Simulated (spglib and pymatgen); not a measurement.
K$_{3}$Na$_{2}$SnAs$_{3}$: one structure

This cell was written in a non-standard basis with a shifted origin.

```
K3Na2SnAs3
1.0
  -12.01713    14.66590     1.70067
   13.94204    -5.68173     4.14282
   18.18284     4.33296     3.60583
As K Na Sn
12 12 8 4
Cartesian
  9.72237  -1.64195   2.98508
 17.74367  13.21559   8.17410
 13.92887  11.31983   6.60538
  6.83098  14.10424   4.88350
 13.66789   0.56226   5.17786
  5.04471   7.63496   2.66347
  8.78295   9.49666   4.44312
 15.62711   6.59934   6.86406
 10.56922  15.96594   6.66315
  6.82373   3.45958   2.75693
 11.81230   4.70358   5.29534
  2.62449   1.14246   1.26319
 13.81945  14.70895   7.38706
 15.73652   3.21022   6.08238
  9.80262   2.05747   3.68706
  6.69625  -0.26086   2.18511
  8.72058   6.03110   4.13476
 13.58765  -3.13716   4.47588
  6.89336  17.56980   5.19187
 10.80643  12.40416   5.72253
 11.85814   8.39131   5.45614
  2.75198   4.86290   1.83501
 17.69783   9.52786   8.01330
  4.80750  11.19674   3.60409
 15.32755   9.12659   5.11429
  5.18492   5.24736   4.50007
 13.31389   2.92175   3.38124
  0.28639  14.47431   4.21233
  6.18821   8.33885   5.36354
 22.35739   6.46697   7.23632
  7.19858  11.45220   6.23312
 14.31717   6.01325   4.24471
 20.24027  -0.05666   5.41423
 -0.73817  11.31727   3.33055
 -1.83073   7.95067   2.39024
 21.33283   3.30993   6.35454
```

### Question
Determine the space group and list the independent atoms.

### Answer
Orthorhombic, point group mmm, Pearson symbol oS72; the primitive cell holds 36 atoms. Sites, in one of the equivalent choices of origin:

Space group Cmce (No. 64); a = 20.6672 Å, b = 6.8656 Å, c = 15.6149 Å, α = 90.00°, β = 90.00°, γ = 90.00°

```json
[
 {"atom": "K", "site": "16g", "symmetry": "1", "x": "0.1667", "y": "0.2672", "z": "0.3246"},
 {"atom": "K", "site": "8f", "symmetry": "m..", "x": "0.0000", "y": "0.2403", "z": "0.1777"},
 {"atom": "Na", "site": "8d", "symmetry": "2..", "x": "0.0814", "y": "0.0000", "z": "0.0000"},
 {"atom": "Na", "site": "8d", "symmetry": "2..", "x": "0.2452", "y": "0.0000", "z": "0.0000"},
 {"atom": "Sn", "site": "8d", "symmetry": "2..", "x": "0.4114", "y": "0.0000", "z": "0.0000"},
 {"atom": "As", "site": "16g", "symmetry": "1", "x": "0.1589", "y": "0.2774", "z": "0.1058"},
 {"atom": "As", "site": "8f", "symmetry": "m..", "x": "0.0000", "y": "0.2061", "z": "0.4051"}
]
```

Structure: Materials Project mp-18447, relaxed with DFT. (spglib and pymatgen; tolerance 0.01 Å.)
